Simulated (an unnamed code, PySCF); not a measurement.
Gas-phase reaction (SMILES): [CH3][Ge]([CH3])([CH3])[I] + Cl (HCl) -> [CH3][Ge]([CH3])([CH3])[Cl] [chloro(trimethyl)germane] + I (HI); hydrogen chloride cleaves one Ge-I bond, a model of a ligand-exchange step.

Each molecule is optimised on its own at B3LYP-D3(BJ)/def2-TZVP (unnamed code). Cores are frozen in the correlated levels unless marked. Spin-orbit coupling is left out. Frozen are the shells of the preceding noble gas and the d and f shells that filled before the atom's block. Past Kr the def2 sets carry scalar-relativistic core potentials. Basis-set limits of correlation are two-point, X^-3; Hartree-Fock from the larger set. Thermal terms are rigid-rotor harmonic-oscillator values from B3LYP-D3(BJ) frequencies (unnamed code or PySCF) at 298.15 K and 1 atm. 1 Eh = 627.5095 kcal/mol.

| species | E, CCSD(T)/CBS(def2-TZVPPD,def2-QZVPPD) (unnamed code) (Eh) | E, PBE0-D4/def2-TZVPD (unnamed code + dftd4) (Eh) | H - E (Eh) |
|---|---|---|---|
| [CH3][Ge]([CH3])([CH3])[I] | -2492.02671 | -2494.17842 | 0.12096 |
| Cl (HCl) | -460.37886 | -460.66608 | 0.01000 |
| [CH3][Ge]([CH3])([CH3])[Cl] | -2654.94909 | -2656.52209 | 0.12119 |
| I (HI) | -297.45390 | -298.31836 | 0.00854 |

Task: Work out ΔE and ΔH at 298.15 K at the first level, then ΔH at the second.

Result: 
1. ΔE = [(-2654.94909) + (-297.45390)] - [(-2492.02671) + (-460.37886)] = 0.00258 Eh = 1.6 kcal/mol at CCSD(T)/CBS(def2-TZVPPD,def2-QZVPPD).
2. The terms H - E add up to -0.00123 Eh, so ΔH = (0.00258 + (-0.00123))×627.5095 = 0.8 kcal/mol.
3. At PBE0-D4/def2-TZVPD the same steps give ΔE = 2.5 and ΔH = 1.8 kcal/mol, a shift of +1.0 from the first level.
4. These values are not checked against measurement here, since the tables used lack a sound gas-phase enthalpy of formation for at least one species.
